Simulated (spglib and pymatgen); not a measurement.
Space group P2/c (No. 13); a = 4.5899 Å, b = 5.5365 Å, c = 4.9491 Å, α = γ = 90.00°, β = 90.90°

```json
[
 {"atom": "Li", "site": "2f", "symmetry": "2", "x": "0.5000", "y": "0.3535", "z": "0.2500"},
 {"atom": "Fe", "site": "2e", "symmetry": "2", "x": "0.0000", "y": "0.1714", "z": "0.7500"},
 {"atom": "F", "site": "4g", "symmetry": "1", "x": "0.2246", "y": "0.1104", "z": "0.4226"},
 {"atom": "F", "site": "4g", "symmetry": "1", "x": "0.2633", "y": "0.6187", "z": "0.4143"}
]
```

**Question.** Which reflections appear in the electron diffraction pattern down [211]?

**Answer.** one of each Friedel pair, out to 0.91 1/Å (kinematic intensities, thin crystal, no double diffraction; above 0.5 % of the strongest):

| hkl | g (1/Å) | d (Å) | I (%) |
|---|---|---|---|
| 0 1 -1 | 0.271 | 3.690 | 23 |
| 1 -1 -1 | 0.346 | 2.892 | 37 |
| 1 -2 0 | 0.422 | 2.370 | 5.8 |
| 1 0 -2 | 0.456 | 2.192 | 100 |
| 0 2 -2 | 0.542 | 1.845 | 8.2 |
| 1 1 -3 | 0.666 | 1.502 | 16 |
| 2 -2 -2 | 0.692 | 1.446 | 2.0 |
| 2 -3 -1 | 0.722 | 1.385 | 1.9 |
| 2 -1 -3 | 0.763 | 1.311 | 5.6 |
| 2 -4 0 | 0.844 | 1.185 | 7.5 |
| 1 -4 2 | 0.858 | 1.166 | 8.3 |
| 1 2 -4 | 0.909 | 1.100 | 2.8 |
| 2 0 -4 | 0.912 | 1.096 | 17 |

Structure: Materials Project mp-755554, relaxed with DFT. Analysis: spglib and pymatgen, 0.01 Å.
